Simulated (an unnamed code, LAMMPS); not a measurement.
# Relaxing amorphous 29Ga2O3-71GeO2 (mol %) (86 atoms), part 3 of 3

Wanted: the relaxed structure of amorphous 29Ga2O3-71GeO2 (mol %) (86 atoms) and its electronic structure.

unnamed code; Kohn-Sham DFT, PBE, PAW (set soft_2), plane waves.

The cell: 14 Ga, 17 Ge and 55 O. The quench rate of 100 K/ps far exceeds what a furnace or splat quench reaches. The starting topology of bonds comes from the classical model. Only the Γ point is sampled, in a cell whose shortest periodic width is 11 Å.

So far. Step 4 (Relaxation): The relaxation changed the energy by -77.6 meV/atom, and atoms moved by 0.39 Å r.m.s., 1.1 Å at most.

### 6. Single point at the relaxed geometry

The electronic structure is read at the final geometry, in a run of its own.

input.yaml

```yaml
crystal:
  lattice:
    - [10.75796, 0.0, 0.0]
    - [0.0, 10.75796, 0.0]
    - [0.0, 0.0, 10.75796]
  atoms:
    - { symbol: Ga, position: [0.637, 0.51761, 0.9959] }
    - { symbol: Ga, position: [0.31415, 0.86756, 0.53331] }
    - { symbol: Ga, position: [0.65443, 0.25786, 0.45371] }
    - { symbol: Ga, position: [0.36112, 0.44114, 0.06367] }
    - { symbol: Ga, position: [0.25647, 0.66051, 0.27024] }
    - { symbol: Ga, position: [0.53546, 0.64949, 0.57379] }
    - { symbol: Ga, position: [0.08361, 0.64642, 0.02585] }
    - { symbol: Ga, position: [0.43145, 0.5486, 0.80925] }
    - { symbol: Ga, position: [0.43279, 0.90315, 0.25687] }
    - { symbol: Ga, position: [0.38263, 0.7582, 0.00514] }
    - { symbol: Ga, position: [0.52001, 0.47697, 0.29639] }
    - { symbol: Ga, position: [0.72443, 0.02003, 0.31033] }
    - { symbol: Ga, position: [0.91082, 0.94632, 0.09829] }
    - { symbol: Ga, position: [0.67009, 0.72867, 0.3588] }
    - { symbol: Ge, position: [0.03846, 0.58027, 0.40465] }
    - { symbol: Ge, position: [0.78854, 0.01754, 0.61728] }
    - { symbol: Ge, position: [0.50428, 0.16205, 0.17551] }
    - { symbol: Ge, position: [0.29861, 0.23169, 0.83701] }
    - { symbol: Ge, position: [0.86165, 0.16044, 0.86936] }
    - { symbol: Ge, position: [0.18322, 0.77214, 0.79132] }
    - { symbol: Ge, position: [0.21031, 0.99777, 0.01238] }
    - { symbol: Ge, position: [0.32379, 0.43904, 0.50056] }
    - { symbol: Ge, position: [0.86152, 0.74144, 0.59548] }
    - { symbol: Ge, position: [0.83356, 0.72743, 0.91173] }
    - { symbol: Ge, position: [0.21457, 0.15449, 0.5539] }
    - { symbol: Ge, position: [0.59525, 0.2812, 0.77389] }
    - { symbol: Ge, position: [0.61061, 0.91237, 0.03642] }
    - { symbol: Ge, position: [0.55927, 0.83761, 0.75619] }
    - { symbol: Ge, position: [0.7986, 0.48174, 0.27031] }
    - { symbol: Ge, position: [0.98756, 0.34928, 0.08008] }
    - { symbol: Ge, position: [0.04978, 0.11566, 0.27198] }
    - { symbol: O, position: [0.86963, 0.76534, 0.75629] }
    - { symbol: O, position: [0.68908, 0.40997, 0.37781] }
    - { symbol: O, position: [0.32623, 0.03916, 0.53379] }
    - { symbol: O, position: [0.16162, 0.91561, 0.87846] }
    - { symbol: O, position: [0.63782, 0.29833, 0.61866] }
    - { symbol: O, position: [0.32979, 0.70151, 0.83814] }
    - { symbol: O, position: [0.48342, 0.88736, 0.89566] }
    - { symbol: O, position: [0.63384, 0.17317, 0.28659] }
    - { symbol: O, position: [0.94304, 0.77221, 0.03436] }
    - { symbol: O, position: [0.39988, 0.07219, 0.26378] }
    - { symbol: O, position: [0.10072, 0.11209, 0.4289] }
    - { symbol: O, position: [0.78872, 0.57414, 0.94194] }
    - { symbol: O, position: [0.46556, 0.8146, 0.60751] }
    - { symbol: O, position: [0.08658, 0.47832, 0.06641] }
    - { symbol: O, position: [0.31116, 0.39441, 0.89526] }
    - { symbol: O, position: [0.74151, 0.92582, 0.14897] }
    - { symbol: O, position: [0.51806, 0.80117, 0.12964] }
    - { symbol: O, position: [0.07241, 0.25744, 0.19443] }
    - { symbol: O, position: [0.56282, 0.07263, 0.04816] }
    - { symbol: O, position: [0.90081, 0.04236, 0.26252] }
    - { symbol: O, position: [0.69789, 0.82385, 0.92188] }
    - { symbol: O, position: [0.52931, 0.62795, 0.39829] }
    - { symbol: O, position: [0.96731, 0.2742, 0.93187] }
    - { symbol: O, position: [0.7079, 0.2217, 0.87823] }
    - { symbol: O, position: [0.44545, 0.37009, 0.41483] }
    - { symbol: O, position: [0.57536, 0.66664, 0.75036] }
    - { symbol: O, position: [0.88071, 0.12153, 0.70678] }
    - { symbol: O, position: [0.40605, 0.52476, 0.62685] }
    - { symbol: O, position: [0.222, 0.31831, 0.53741] }
    - { symbol: O, position: [0.74317, 0.10103, 0.47826] }
    - { symbol: O, position: [0.25704, 0.15287, 0.97753] }
    - { symbol: O, position: [0.94836, 0.45297, 0.35689] }
    - { symbol: O, position: [0.83813, 0.38262, 0.1395] }
    - { symbol: O, position: [0.35958, 0.52073, 0.22087] }
    - { symbol: O, position: [0.63901, 0.50893, 0.16881] }
    - { symbol: O, position: [0.57217, 0.43091, 0.84544] }
    - { symbol: O, position: [0.44966, 0.20014, 0.77677] }
    - { symbol: O, position: [0.71227, 0.69965, 0.53555] }
    - { symbol: O, position: [0.98194, 0.64172, 0.54785] }
    - { symbol: O, position: [0.8039, 0.64899, 0.28976] }
    - { symbol: O, position: [0.08861, 0.00409, 0.13508] }
    - { symbol: O, position: [0.23997, 0.68651, 0.09035] }
    - { symbol: O, position: [0.2143, 0.55088, 0.43562] }
    - { symbol: O, position: [0.46405, 0.5779, 0.9883] }
    - { symbol: O, position: [0.32656, 0.80713, 0.35937] }
    - { symbol: O, position: [0.0839, 0.68236, 0.28572] }
    - { symbol: O, position: [0.18608, 0.80779, 0.63245] }
    - { symbol: O, position: [0.60733, 0.8913, 0.3528] }
    - { symbol: O, position: [0.32542, 0.91201, 0.0861] }
    - { symbol: O, position: [0.88451, 0.02194, 0.94811] }
    - { symbol: O, position: [0.4644, 0.31368, 0.13003] }
    - { symbol: O, position: [0.19159, 0.16889, 0.72388] }
    - { symbol: O, position: [0.65736, 0.96199, 0.70269] }
    - { symbol: O, position: [0.07933, 0.661, 0.8525] }
    - { symbol: O, position: [0.87688, 0.89854, 0.54174] }
kpoints:
  mp_grid: { grid: [1, 1, 1] }
hamiltonian:
  xc: pbe
scf:
  occupations: { method: fixed }
output:
  forces: true
  stress: true
  populations: intrinsic
  dos:
    method: { smearing: { sigma: 0.1 } }
    de: 0.1
    projected: { site_lists: { Ga: [Ga], Ge: [Ge], O: [O] } }
  eigenvalues: true
  write_density: true
  write_potential: true
  volumetric_format: npy
  elf: true
```

Launch:

```console
dft run input.yaml --threads 4 --pin off --max-ram 8192MiB --backend cpu --events-out ev --progress --plain --runs-dir out
```

Numbers of over 12 decimals in the logs are rounded to 6 here.

The log of the run:

```text
[...]
Crystal: 86 atoms, lattice volume = 1245.059 Å³
Basis set: ecut = 420 eV, 24303 PW (Γ), exchange–correlation on 144×144×144 points (8 copies of the dense FFT grid, shifted against one another)
Bands: 461, of which v1, the nominal top of the filled ones, is band 375 counted from 1 (374 counted from 0)
Symmetry: 1 space group operations
[...]
k-points: 1
[...]
SCF iter   1: F=—  HF=-157182.428694 eV  |F-HF|=—  |Δ(HF+E_count)|=         —  Δρ=2.55e-3  dr2=7.75e-2  ethr=1.77e-3  ⟨swp⟩=5.0  Hψ=1628  notcnv=0  defer=84
[...]
SCF iter  10: F=-157182.433335 eV  HF=-157182.433335 eV  |F-HF|=2.86e-8  |Δ(HF+E_count)|=   4.11e-8  Δρ=1.24e-6  dr2=2.21e-8  ethr=1.33e-11  ⟨swp⟩=8.0  Hψ=2627  notcnv=0
SCF 1 converged in 10 iterations: F = -157182.433335 eV  dr2 = 2.21e-8
[...]
WARN: The input density's exchange-correlation potential varies sharply where the density is thin. Do not read a vacuum level from v_tot or v_xc, or from such a field of the output density. On a cell that repeats whose density bears no net charge and no dipole along the vacuum's axis use v_es (v_loc + v_h of the components); [...]
SCF converged after 10 iterations
Free energy (F): -157182.433335 eV
[...]
Internal energy: -157182.433335 eV  (E = F + TS)
E sigma→0 (E₀):  -157182.433335 eV
Fermi energy:    3.988961 eV
[...]
--- Forces (eV/Å), atoms counted from 1 ---
  atom   1  Ga     0.00111515    -0.00187563    -0.00367867
  atom   2  Ga     0.00184628    -0.00143309     0.00052452
  atom   3  Ga     0.00194446     0.00098147    -0.00011824
  atom   4  Ga     0.00262794     0.00220762    -0.00116515
  atom   5  Ga    -0.00048201    -0.00145302     0.00529839
  atom   6  Ga     0.00388338    -0.00001787     0.00024895
  atom   7  Ga    -0.00295226    -0.00310354    -0.00209441
  atom   8  Ga     0.00045574    -0.00125001    -0.00278452
  atom   9  Ga     0.00477286    -0.00191998     0.00484960
  atom  10  Ga     0.00175526     0.00143158    -0.00226687
  atom  11  Ga     0.00577709     0.00223860     0.00724400
  atom  12  Ga    -0.00753527    -0.00537568     0.00754446
  atom  13  Ga    -0.00088006    -0.00072761    -0.00110506
  atom  14  Ga    -0.00119746     0.00476105    -0.00416877
[...]
atom  85  O      0.00313673     0.00366624     0.00720014
  atom  86  O     -0.00033749    -0.00175919     0.00289310
  max |Σ_I F_I| component: 2.78e-5 eV/Å
--- Stress (GPa, compression-positive) ---
       -1.814247      -0.063127      -1.217395
       -0.063127      -3.659246      -1.959451
       -1.217395      -1.959451      -5.536512
  P = ⅓ Tr σ = -3.6700 GPa (-36.700 kbar)
--- Band table (eV) ---
[...]
--- intrinsic populations: 86 sites ---
  site symbol       q [e]
     0     Ga     11.9240
     1     Ga     11.9188
     2     Ga     11.9001
[...]
85      O      6.7769
  spilling = 0.000000 (of n_electrons = 750.000000)
```

Elapsed: 26 s, on 4 threads of Arm Neoverse V2, shared host; peak memory 1.8 GiB.

The program notes that the exchange-correlation potential is rough where the density is thin.

The run gave:

```yaml
free_energy: -157182.4333 eV
free_energy_per_atom: -1827.7027 eV/atom
scf_cycles: 10
pressure: -3.67 GPa
r_m_s_force_component: 0.00328 eV/Å
longest_force: 0.01309 eV/Å
fermi_energy: 3.989 eV
spacing_of_highest_filled_and_lowest_empty_level: 1.635 eV
```

Intrinsic-atomic-orbital charges by element and coordination:

```tsv
element	coordination	atoms	mean charge (e)	spread	least	most
Ga	all	14	1.04	0.0302	0.986	1.10
Ga	4	6	1.06	0.0243	1.03	1.10
Ga	5	6	1.03	0.017	1.01	1.05
Ga	6	2	1.00	0.017	0.986	1.02
Ge	all	17	1.54	0.0177	1.51	1.57
Ge	4	15	1.55	0.0153	1.51	1.57
Ge	5	2	1.52	0.0019	1.51	1.52
O	all	55	-0.742	0.0316	-0.795	-0.670
O	2	30	-0.767	0.0142	-0.795	-0.742
O	3	24	-0.714	0.017	-0.746	-0.681
O	4	1	-0.670	0	-0.670	-0.670
```

Density of states as counts of states in windows of 1 eV (from the Fermi level), total and the larger projections:

```tsv
from (eV)	to (eV)	total	O p	Ga d
-14	-13	88.0	1.3	85.3
-13	-12	52.0	0.8	48.4
-12	-10	0.0	0.0	0.0
-10	-9	1.2	0.6	0.0
-9	-8	12.1	6.6	0.1
-8	-7	10.3	5.8	0.1
-7	-6	17.5	10.6	0.2
-6	-5	22.7	15.0	0.1
-5	-4	36.2	26.3	0.2
-4	-3	38.3	29.7	0.3
-3	-2	51.9	43.9	0.3
-2	-1	77.6	72.5	0.4
-1	0	61.8	59.7	0.2
0	1	0.6	0.6	0.0
1	2	2.0	0.3	0.0
2	3	0.7	0.2	0.0
3	4	10.9	3.1	0.0
4	5	15.1	4.1	0.0
```

With fixed occupations the program's Fermi level is the highest filled level; weight inside the gap is the broadening of levels at its edges.

Between -25 and -14 eV lie 280 more states.

The levels nearest the highest filled one (over half full), pooled over k-points and spins:

```tsv
level less the highest filled one (eV)	occupation
-0.299	2
-0.280	2
-0.189	2
-0.106	2
-0.0892	2
0	2
1.63	0
3.08	0
3.47	0
3.70	0
3.78	0
3.85	0
```

ELF in the ab plane at fractional z = 0.272, with atoms of Ga and Ge and O within 0.2 Å of it. It is the smooth field of the valence electrons, not physical close to the nuclei.

Values, 13 rows by 16 columns, each cell a mean:
```
0.07 0.08 0.05 0.01 0.03 0.14 0.18 0.14 0.17 0.36 0.27 0.15 0.14 0.23 0.59 0.44
0.01 0.01 0.01 0.04 0.23 0.26 0.11 0.09 0.20 0.55 0.44 0.10 0.08 0.03 0.05 0.04
0.30 0.42 0.17 0.09 0.35 0.48 0.24 0.12 0.08 0.16 0.22 0.11 0.07 0.06 0.02 0.03
0.75 0.76 0.61 0.15 0.13 0.21 0.10 0.02 0.03 0.08 0.17 0.26 0.59 0.67 0.29 0.13
0.67 0.71 0.59 0.12 0.05 0.17 0.12 0.04 0.09 0.08 0.10 0.44 0.71 0.75 0.46 0.10
0.18 0.33 0.20 0.12 0.25 0.61 0.57 0.17 0.13 0.12 0.12 0.19 0.48 0.46 0.17 0.09
0.27 0.04 0.02 0.04 0.40 0.80 0.67 0.18 0.05 0.15 0.17 0.18 0.06 0.09 0.34 0.53
0.24 0.03 0.01 0.01 0.13 0.27 0.16 0.13 0.13 0.13 0.15 0.25 0.18 0.18 0.23 0.46
0.19 0.40 0.26 0.03 0.00 0.01 0.03 0.06 0.05 0.04 0.09 0.12 0.08 0.09 0.04 0.05
0.57 0.68 0.41 0.06 0.00 0.01 0.03 0.06 0.10 0.36 0.53 0.31 0.04 0.01 0.01 0.15
0.26 0.28 0.18 0.03 0.04 0.24 0.32 0.23 0.28 0.72 0.69 0.71 0.12 0.07 0.16 0.20
0.08 0.09 0.21 0.04 0.23 0.77 0.70 0.66 0.21 0.52 0.63 0.35 0.13 0.53 0.72 0.51
0.23 0.20 0.14 0.02 0.17 0.66 0.69 0.63 0.16 0.09 0.17 0.09 0.13 0.62 0.64 0.71
```
Columns run along a (10.8 Å), rows up along b (10.8 Å). Atoms in or near the plane, at fractional coordinates: Ga at (0.26, 0.66), Ga at (0.43, 0.90), Ge at (0.80, 0.48), Ge at (0.05, 0.12), O at (0.63, 0.17), O at (0.40, 0.07), O at (0.90, 0.04), O at (0.80, 0.65), O at (0.08, 0.68).

Electrostatic potential energy in the ab plane at fractional z = 0.272, with atoms of Ga and Ge and O within 0.2 Å of it. With pseudopotentials it is smooth inside the atoms' cores, unlike the true potential.

Ten even steps from '0' (-33 eV) to '9' (11 eV), each cell a mean:
```
999999999986445789875445788789
999999999974333589988778899999
999999999974333589999999999999
999999999985434789999999999999
999999999888778899988899999999
998999877888999998876789999999
952267544578999998766788799999
820045333368999999877872039999
962376333368999999988860018999
998987544578998888999985368999
999998888755886557899864357899
999999999843664334788620014899
999999999988853333688610004799
999999999999874335788742136899
999999999999987667899886678999
999999999999999889999999999999
999999999999999999999999999999
988999999999999899999999999999
877899999999988887436999999998
322579999999987774001899999986
000168999997677776214888999874
000168999961027888876667885354
322478999960028999874334750015
777889999986468899863333661027
```
Columns run along a (10.8 Å; values clipped at the 3rd and 97th percentile), rows up along b (10.8 Å). Atoms in or near the plane, at fractional coordinates: Ga at (0.26, 0.66), Ga at (0.43, 0.90), Ge at (0.80, 0.48), Ge at (0.05, 0.12), O at (0.63, 0.17), O at (0.40, 0.07), O at (0.90, 0.04), O at (0.80, 0.65), O at (0.08, 0.68).

Mean intrinsic-atomic-orbital charges: Ga +1.04, Ge +1.54, O -0.74 e.

The surroundings of O45, picked at random, nearest first, numbered as they follow in the input and with coordinates relative to it.

```tsv
atom	x	y	z	distance (Å)	bonds	intrinsic-atomic-orbital charge (e)
O45	0.00	0.00	0.00	0.00	2	-0.75
Ge30	-1.07	-1.39	0.15	1.76	4	1.55
Ga7	-0.03	1.81	-0.44	1.86	4	1.04
O49	-0.15	-2.38	1.38	2.75	2	-0.77
O73	1.65	2.24	0.26	2.79	3	-0.70
O54	-1.28	-2.20	-1.45	2.93	2	-0.78
O64	-2.67	-1.03	0.79	2.97	2	-0.77
Ga4	2.95	-0.40	-0.03	2.98	4	1.06
O85	-0.08	1.97	-2.30	3.03	2	-0.76
```

The column of bonds counts only the pairs O-Ge within 2.23 Å, O-Ga within 2.43 Å; other neighbours, such as metal atoms beside each other in a compound, aren't counted, and periodic images can show an atom twice.

### 7. A run with a doubtful setting

The input is spoilt on purpose; the run shows how that looks.

input.yaml, the sections that differ from step 6:

```yaml
crystal:
  lattice:
    - [10.75796, 0.0, 0.0]
    - [0.0, 10.75796, 0.0]
    - [0.0, 0.0, 10.75796]
  atoms:
    [... the 86 atom lines of step 3 ...]
scf:
  occupations: { method: fixed }
  max_iter: 100
output:
  forces: true
ecutwfc: 60
# kpoints, hamiltonian: as in step 6
```

The log of the run:

```text
Error: YAML parse error: error: line 102 column 1: unknown field `ecutwfc`, expected one of crystal, accuracy, basis, kpoints, hamiltonian, magnetization, projection, total_charge, correlation, batch, efield, external_charges, scf, relax, neb, [...]
   --> <input>:102:1
    |
100 | output:
101 |   forces: true
102 | ecutwfc: 60
    | ^ unknown field `ecutwfc`, expected one of crystal, accuracy, basis, kpoints, hamiltonian, magnetization, projection, total_charge, correlation, batch, efield, external_charges, scf, relax, neb, saddle, md, ramp, phonons, dielectric, real_time, elastic, magnetic_configurations, gw, evaluate, workflow, output, checkpoint, execution
```

The job ended after 0.02 s (4 threads; peak memory 0.021 GiB).

The run ended with an error.

The program's message: “Error: YAML parse error: error: line 102 column 1: unknown field `ecutwfc`, expected one of crystal, accuracy, basis, kpoints, hamiltonian, magnetization, projection, total_charge, correlation, batch, …”

The fault in the input: a keyword that the input doesn't take in that place (ecutwfc = 60). The fix is to take out ecutwfc.

### 8. Another setting: scf.eigensolver.kind = "davidson"

Changed here: scf.eigensolver.kind = "davidson".

input.yaml, the sections that differ from step 7:

```yaml
scf:
  occupations: { method: fixed }
  eigensolver: { kind: davidson }
output:
  forces: true
  stress: true
  populations: true
  dos:
    method: { smearing: { sigma: 0.15 } }
    de: 0.1
    projected: { site_lists: { Ga: [Ga], Ge: [Ge], O: [O] } }
  eigenvalues: true
# crystal, kpoints, hamiltonian: as in step 7
# ecutwfc: removed
```

The log of the run:

```text
[...]
davidson cushion auto → on  (no smearing: the cushion is to keep the highest requested band from converging to the state above it; pin scf.eigensolver.cushion to override)
Crystal: 86 atoms, lattice volume = 1245.059 Å³
Basis set: ecut = 420 eV, 24303 PW (Γ), exchange–correlation on 144×144×144 points (8 copies of the dense FFT grid, shifted against one another)
Bands: 461, of which v1, the nominal top of the filled ones, is band 375 counted from 1 (374 counted from 0)
Symmetry: 1 space group operations
[...]
k-points: 1
[...]
SCF iter   1: F=—  HF=-157175.741537 eV  |F-HF|=—  |Δ(HF+E_count)|=         —  Δρ=3.01e-3  dr2=1.13e-1  ethr=1.77e-3  ⟨swp⟩=9.0  Hψ=2158  notcnv=0
[...]
SCF iter   9: F=—  HF=-157175.757903 eV  |F-HF|=—  |Δ(HF+E_count)|=   2.05e-8  Δρ=3.18e-6  dr2=1.45e-7  ethr=2.11e-10  ⟨swp⟩=4.0  Hψ=1248  notcnv=0
SCF iter  10: F=-157175.757903 eV  HF=-157175.757903 eV  |F-HF|=4.48e-8  |Δ(HF+E_count)|=   2.66e-8  Δρ=1.69e-6  dr2=4.00e-8  ethr=1.94e-11  ⟨swp⟩=4.0  Hψ=1329  notcnv=0
SCF 1 converged in 10 iterations: F = -157175.757903 eV  dr2 = 4.00e-8
  Residual-converged pass: ⟨swp⟩=2.0  Hψ=847  notcnv=0  max |occ|·‖R‖ = 5.2e-6 eV (tolerance 6.7e-6 eV)  dr2=4.03e-8  dr2_onsite=4.35e-9  max |Δocc| = 0.0e0
[...]
SCF converged after 10 iterations
Free energy (F): -157175.757903 eV
[...]
Internal energy: -157175.757903 eV  (E = F + TS)
E sigma→0 (E₀):  -157175.757903 eV
Fermi energy:    4.384724 eV
[...]
Σ components = -157175.757903   (vs F -157175.757903, Δ=0.00e0)
--- Forces (eV/Å), atoms counted from 1 ---
  atom   1  Ga     0.87061148    -0.03797078     0.23911255
  atom   2  Ga    -0.21513828     0.35677294     1.08664589
  atom   3  Ga     0.22245267     0.37471226     0.52364323
  atom   4  Ga     0.11032135    -0.85304333     0.18796920
[...]
atom  86  O      0.92690372     0.59291638    -1.25685671
  max |Σ_I F_I| component: 4.53e-5 eV/Å
--- Stress (GPa, compression-positive) ---
       -1.550589       0.333824      -0.504691
        0.333824      -0.765385      -1.021287
       -0.504691      -1.021287      -4.102950
  P = ⅓ Tr σ = -2.1396 GPa (-21.396 kbar)
--- Band table (eV) ---
[...]
--- Löwdin populations: 86 sites ---
  site symbol       q [e]
     0     Ga     11.9188
     1     Ga     11.9036
     2     Ga     11.9227
[...]
85      O      6.7427
  spilling = 0.004302 (of n_electrons = 750.000000)
```

Elapsed: 43 s, on 4 threads; peak memory 2 GiB.

Geometry and reference: those of the single point at the start.

Forces differ from those of the single point at the start by 0.008 meV/Å r.m.s., 9.0e-4 % of their size. It took 2.0 times the reference's time (shared host, so rough).

### 9. Summary of results

```json
{
 "energy change in the relaxation": "-77.62 meV/atom",
 "r.m.s. displacement": "0.388 Å",
 "largest displacement": "1.053 Å",
 "free energy per atom": "-1827.7027 eV/atom",
 "pressure": "-3.67 GPa",
 "r.m.s. force component": "0.00328 eV/Å",
 "gap (highest filled to lowest empty level)": "1.635 eV",
 "wall time of the 4 DFT runs": "6.7 min"
}
```

Relaxation lowers the energy by 77.6 meV/atom and moves atoms by 0.39 Å r.m.s.; the r.m.s. force component goes from 0.86 to 0.0033 eV/Å, the pressure goes from -2.1 to -3.7 GPa, and the gap from 1.03 to 1.63 eV. By the final cutoffs 7 of 140 bonded pairs parted and 3 joined. From the first step to the last the energy fell by 6.675 eV, and the largest move was 1.05 Å (O64). The O-Ga bonds change most in mean length: from 2.035 Å (spread 0.128) to 1.970 Å (spread 0.095), and their number from 69 to 66. Counting bonds as in the table, 43 % of Ga atoms have 4 and as many 5, 88 % of Ge atoms have 4 and 55 % of O atoms have 2 bonded neighbours. 54 % of the oxygens bridge two formers (Ge and Ga) and 0 % are non-bridging; 44 % join three; 2 % join four. Between filled and empty levels lie 1.63 eV (at Γ alone); a semilocal functional tends to put such gaps too low. In a disordered cell it changes from sample to sample, and tail or defect levels can set it.

What to keep in mind: The starting topology of bonds comes from the classical model; in DFT 7 of its 140 bonded pairs passed out of the cutoffs and 3 came within them. The stress is far from hydrostatic: its diagonal is -1.8, -3.7, -5.5 GPa, compression counted positive. The pressure of -3.7 GPa means that a free cell would contract at this level.

[Logs are printed without paths, hosts, clocks, repeated set-up lines and the standing remarks that a program may print on its own settings, such as how far it seeks lower states.]

[Hosts, paths, dates, database ids (printed as entryN), source tags and the programs' standing remarks are cut or masked in the printed files.]
